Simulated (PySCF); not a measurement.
Gas-phase reaction: Si(OH)4 + H2O = H2SiO + 2 H2O2

Method: PySCF energies plus ideal-gas RRHO corrections (1 bar). † marks an energy on the PBE0/def2-TZVP geometry and frequencies; other levels use their own. 6-31G* has spherical d functions here. All species are closed-shell singlets. B3LYP is the form with VWN-RPA correlation. H2SiO: computed as isolated molecules; such fragments, hydroxides, amides, oligomers or adducts are transient or little studied in the gas.

```tsv
level	ΔH°(298 K), kJ
B3LYP/6-31G*	1067
B3LYP/def2-TZVP†	1146
HF/6-31G*	(withheld)
M06-2X/def2-TZVP†	(withheld)
PBE0/def2-QZVP†	1185
PBE0/def2-SVP†	(withheld)
ωB97X-V/def2-TZVP†	1177
```

What belongs in the gaps?


- HF/6-31G*, ΔH°(298 K), kJ: 1190
- M06-2X/def2-TZVP†, ΔH°(298 K), kJ: 1235
- PBE0/def2-SVP†, ΔH°(298 K), kJ: 1131
